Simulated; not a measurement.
# SnTe2 monolayer (2H): from the cell to its phonons, part 2 of 2

Wanted: vibrations and spectra of SnTe2 monolayer (2H); the cell is already relaxed. After the zone centre comes a 3×3×1 q mesh on a 15×15×1 k mesh.

DFT PBEsol, scalar-relativistic, plane waves, PAW.

So far. Step 2 (Zone-centre response): Before it was imposed, the acoustic sum rule was missed by 1.9e-4 eV/Å². Small misses are needed for a sound result but don't prove that mesh and cutoff are converged. The lowest optical mode is real, 61.5 cm⁻¹.

## Step 3: Phonons on a q mesh (continued)

The partial phonon density of states has structure finer than the step of the table below, so its rows give means over 5 cm⁻¹, whole bins alone (the curve runs from -36.4 to 159 cm⁻¹). Peaks (cm⁻¹: height): Sn -25.4: 0.0432, 18.9: 0.0320, 76.6: 0.0324, 104.9: 0.127, 140.5: 0.0396; Te -25.4: 0.0814, 18.9: 0.111, 48.4: 0.0743, 61.9: 0.0910, 77.8: 0.164, 104.9: 0.0604.

Phonopy on the run's constants, 17x17x1 mesh, Gaussian sigma 2.0 cm-1. Interpolated from a 3×3×1 q mesh. The partial phonon density of states by wavenumber; means over each step; values in 1/cm⁻¹/cell:

| wavenumber (cm⁻¹) | Sn | Te |
| --- | --- | --- |
| -30 | 0.00694 | 0.0129 |
| -25 | 0.0350 | 0.0663 |
| -20 | 0.0117 | 0.0237 |
| -15 | 0.00473 | 0.0101 |
| -10 | 0.00323 | 0.00685 |
| -5 | 0.00228 | 0.00482 |
| 0 | 0.00277 | 0.00589 |
| 5 | 0.00252 | 0.00544 |
| 10 | 0.00383 | 0.00910 |
| 15 | 0.0178 | 0.0547 |
| 20 | 0.0241 | 0.0856 |
| 25 | 0.00300 | 0.0108 |
| 30 | 0.00193 | 0.00670 |
| 35 | 0.00219 | 0.00958 |
| 40 | 0.00291 | 0.0174 |
| 45 | 0.00440 | 0.0442 |
| 50 | 0.00439 | 0.0651 |
| 55 | 9.9e-4 | 0.0280 |
| 60 | 3.0e-4 | 0.0609 |
| 65 | 8.6e-4 | 0.0765 |
| 70 | 0.00610 | 0.0829 |
| 75 | 0.0255 | 0.130 |
| 80 | 0.0218 | 0.133 |
| 85 | 0.00881 | 0.0363 |
| 90 | 0.0107 | 0.00862 |
| 95 | 0.0288 | 0.0118 |
| 100 | 0.0603 | 0.0254 |
| 105 | 0.114 | 0.0544 |
| 110 | 0.0595 | 0.0307 |
| 115 | 0.0236 | 0.0145 |
| 120 | 0.00784 | 0.00833 |
| 125 | 0.00972 | 0.00834 |
| 130 | 0.0135 | 0.00941 |
| 135 | 0.0219 | 0.0130 |
| 140 | 0.0357 | 0.0199 |
| 145 | 0.0155 | 0.00924 |
| 150 | 5.9e-4 | 3.8e-4 |
| 155 | 3.0e-7 | 3.0e-7 |

Symmetry leaves 3 wavevectors to solve. The lowest mode among them, the acoustic zeros apart, lies at q = (0.333, 0.333, 0) and is imaginary, 24.3i cm⁻¹, so the energy falls along it.

## Step 4: Another isotope, element Sn, natural mass 118.71 amu

An isotope changes the mass and not the force constants, so no new electronic calculation is needed; the shifts show which modes move this element.

The same force constants with the mass of Sn changed from 118.710 to 123.905 u (phonopy, no LO-TO term). Both lists are sorted by frequency; levels can cross, so a row need not hold one and the same mode. Modes under 3 cm⁻¹ are left out. Isotope shifts, by row:

| q | rank | natural mass (cm⁻¹) | changed mass (cm⁻¹) |
| --- | --- | --- | --- |
| 0 0 0 | 4 | 61.53 | 61.53 |
| 0 0 0 | 5 | 61.53 | 61.53 |
| 0 0 0 | 6 | 93.13 | 91.79 |
| 0 0 0 | 7 | 93.13 | 91.79 |
| 0 0 0 | 8 | 106.8 | 106.8 |
| 0 0 0 | 9 | 114.7 | 113 |
| 0 0.3333 0 | 1 | -23.2 | -23.04 |
| 0 0.3333 0 | 2 | 17.62 | 17.52 |
| 0 0.3333 0 | 3 | 45.89 | 45.8 |
| 0 0.3333 0 | 4 | 64.76 | 64.76 |
| 0 0.3333 0 | 5 | 73.67 | 73.62 |
| 0 0.3333 0 | 6 | 78.15 | 77.64 |
| 0 0.3333 0 | 7 | 101.1 | 99.48 |
| 0 0.3333 0 | 8 | 103.6 | 102.2 |
| 0 0.3333 0 | 9 | 131.8 | 130.1 |
| 0.3333 0.3333 0 | 1 | -24.32 | -24.13 |
| 0.3333 0.3333 0 | 2 | 20.76 | 20.69 |
| 0.3333 0.3333 0 | 3 | 55.38 | 55.38 |
| 0.3333 0.3333 0 | 4 | 71.52 | 70.9 |
| 0.3333 0.3333 0 | 5 | 80.16 | 80.16 |
| 0.3333 0.3333 0 | 6 | 84.65 | 84.65 |
| 0.3333 0.3333 0 | 7 | 107.4 | 106 |
| 0.3333 0.3333 0 | 8 | 114.8 | 112.7 |
| 0.3333 0.3333 0 | 9 | 144.8 | 143 |

A mode of this element alone would shift by -2.12 %. The highest zone-centre frequency without the field goes from 114.7 to 113.0 cm⁻¹ (-1.4 %). The product of the frequency ratios over all optical modes at Γ is 0.957; the product rule, (m/m′)^(3k/2) (M′/M)^(3/2) with k = 1 such atoms and M the mass of the cell, gives 0.957.

## Step 5: Isotope substitution, element Te, natural mass 127.6 amu

The same for Te, from 127.60 to 129.91 u.

The same force constants with the mass of Te changed from 127.600 to 129.906 u (phonopy, no LO-TO term). Both lists are sorted by frequency; levels can cross, so a row need not hold one and the same mode. Modes under 3 cm⁻¹ are left out. Isotope shifts, by row:

| q | rank | natural mass (cm⁻¹) | changed mass (cm⁻¹) |
| --- | --- | --- | --- |
| 0 0 0 | 4 | 61.53 | 60.98 |
| 0 0 0 | 5 | 61.53 | 60.98 |
| 0 0 0 | 6 | 93.13 | 92.87 |
| 0 0 0 | 7 | 93.13 | 92.87 |
| 0 0 0 | 8 | 106.8 | 105.8 |
| 0 0 0 | 9 | 114.7 | 114.3 |
| 0 0.3333 0 | 1 | -23.2 | -23.06 |
| 0 0.3333 0 | 2 | 17.62 | 17.5 |
| 0 0.3333 0 | 3 | 45.89 | 45.51 |
| 0 0.3333 0 | 4 | 64.76 | 64.18 |
| 0 0.3333 0 | 5 | 73.67 | 73.04 |
| 0 0.3333 0 | 6 | 78.15 | 77.66 |
| 0 0.3333 0 | 7 | 101.1 | 100.8 |
| 0 0.3333 0 | 8 | 103.6 | 103.2 |
| 0 0.3333 0 | 9 | 131.8 | 131.4 |
| 0.3333 0.3333 0 | 1 | -24.32 | -24.19 |
| 0.3333 0.3333 0 | 2 | 20.76 | 20.6 |
| 0.3333 0.3333 0 | 3 | 55.38 | 54.89 |
| 0.3333 0.3333 0 | 4 | 71.52 | 71.13 |
| 0.3333 0.3333 0 | 5 | 80.16 | 79.45 |
| 0.3333 0.3333 0 | 6 | 84.65 | 83.9 |
| 0.3333 0.3333 0 | 7 | 107.4 | 107.1 |
| 0.3333 0.3333 0 | 8 | 114.8 | 114.6 |
| 0.3333 0.3333 0 | 9 | 144.8 | 144.3 |

A mode of this element alone would shift by -0.89 %. The highest zone-centre frequency without the field goes from 114.7 to 114.3 cm⁻¹ (-0.3 %). The product of the frequency ratios over all optical modes at Γ is 0.965; the product rule, (m/m′)^(3k/2) (M′/M)^(3/2) with k = 2 such atoms and M the mass of the cell, gives 0.965.

## Step 6: Summary of results

| Quantity | Value |
| --- | --- |
| space group (within 0.01 Å) | P-6m2 |
| area per atom | 3.99 Å² |
| electronic character | no gap on this mesh |
| highest optical mode at the zone centre (no LO-TO term) | 115 cm⁻¹ |
| lowest optical zone-centre mode | 61.5 cm⁻¹ |
| lowest mode on the q mesh (acoustic modes at Γ apart) | -24.3 cm⁻¹ |
| highest frequency on the path or at a solved wavevector | 145 cm⁻¹ |
| imaginary modes on the 3×3×1 q mesh | yes |

**Reading.** Modes are clearly imaginary (beyond 10i cm⁻¹) at 2 of the 3 irreducible wavevectors, most at q = (0.333, 0.333, 0) (24.3i cm⁻¹), so this structure is not a minimum of the energy. The optical modes at Γ span 62 to 115 cm⁻¹. The highest mode in this list at Γ, 114.7 cm⁻¹, has its largest share on Sn (68 % of the kinetic energy). With no gap, or one that is small against the smearing, the frequencies hang on the k mesh and the smearing, most of all near Kohn anomalies. In a sheet or slab the interpolated bending branch near Γ is rough, since the rotational sum rule isn't imposed. Spin-orbit coupling is left out, which can matter for the heavy elements here. A phonon run warned that its eigensolver left some bands unconverged in a pass. The starting cell was built on a prototype and not taken from a measurement. These are harmonic frequencies at zero temperature: anharmonic shifts, linewidths and thermal expansion are left out.

Wall times in the study that this comes from, which may hold more runs than are used here (PBEsol, SnTe2, cutoff 420 eV), all on 8 threads of Arm Neoverse V2, shared host:

| run | atoms | k-mesh | q-mesh | runs | wall time |
| --- | --- | --- | --- | --- | --- |
| SCF | 3 | 6×6×1 | – | 1 | 1.2 s |
| cell relaxation | 3 | 6×6×1 | – | 1 | 17 s |
| cell relaxation | 3 | 15×15×1 | – | 2 | 18 to 25 s each |
| DFPT phonons | 3 | 15×15×1 | – | 1 | 71 s |
| DFPT phonons | 3 | 15×15×1 | 3×3×1 | 1 | 4.6 min |
| SCF | 9 | 6×6×1 | – | 8 | 7.4 to 12 s each |
| cell relaxation | 9 | 6×6×1 | – | 2 | 31 to 81 s each |
| DFPT phonons | 9 | 6×6×1 | – | 1 | 17 min |
| SCF | 9 | 10×10×1 | – | 8 | 34 to 67 s each |

[Hosts, paths, dates, database ids (printed as entryN), source tags and the programs' standing remarks are cut or masked in the printed files.]
